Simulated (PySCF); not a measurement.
Gas-phase reaction: 2 BH3 ⇌ 2 BH2 + H2

Method: PySCF energies (xtb for GFN2) plus ideal-gas RRHO corrections (1 bar). Table values come from the NASA 1993 polynomials. After a fit of one offset per element over all species, the range-separated, M06-2X, PBE0/def2-QZVP and CCSD(T)/def2-TZVPP enthalpies, where run, lie to one side of the table for BH2 (+121 kJ/mol): a fault of the table's entry, another state or a shared error of the levels is possible; this was not checked at source. S°(298 K) at PBE0/def2-TZVP differs from the NASA 1993 table for BH2 (+14 J/mol/K); whether the harmonic model or the table's entry is off was not settled. † marks an energy on the PBE0/def2-TZVP geometry and frequencies; other levels use their own. CCSD(T) freezes the core. Open shells (unrestricted): BH2 (multiplicity 2); the rest are closed-shell singlets. GFN2 has no spin-polarisation term. B3LYP is the form with VWN-RPA correlation. For this reaction the table lies outside the span of B3LYP, CCSD(T), M06-2X, MP2, PBE0, r2SCAN, ωB97M-V, ωB97X-V in their largest bases here; which side is off was not settled. CCSD(T) isn't extrapolated to the basis-set limit; its ΔH°(298 K) is 436.4 kJ in def2-SVP and 438.7 kJ in def2-TZVPP. The harmonic model lacks anharmonicity and excited electronic states, which grow with temperature; levels with a mode under 35 cm⁻¹ are left out. The table's entry may be an old estimate for BH3, BH2 (not checked at source).

```json
[
 {"level": "table", "ΔH°(298 K), kJ": "188.3", "minus table": "-", "ΔG°(1400 K), kJ": "2.7"},
 {"level": "B3LYP/def2-TZVP†", "ΔH°(298 K), kJ": "434.8", "minus table": "246.5", "ΔG°(1400 K), kJ": "220.6"},
 {"level": "BLYP/def2-TZVP†", "ΔH°(298 K), kJ": "424.5", "minus table": "236.2", "ΔG°(1400 K), kJ": "210.3"},
 {"level": "CCSD(T)/def2-SVP†", "ΔH°(298 K), kJ": "436.4", "minus table": "248.1", "ΔG°(1400 K), kJ": "222.2"},
 {"level": "GFN2-xTB", "ΔH°(298 K), kJ": "594.9", "minus table": "406.6", "ΔG°(1400 K), kJ": "381.9"},
 {"level": "HF/def2-TZVP†", "ΔH°(298 K), kJ": "359.2", "minus table": "170.9", "ΔG°(1400 K), kJ": "145.0"},
 {"level": "PBE/def2-TZVP†", "ΔH°(298 K), kJ": "427.8", "minus table": "239.5", "ΔG°(1400 K), kJ": "213.6"}
]
```
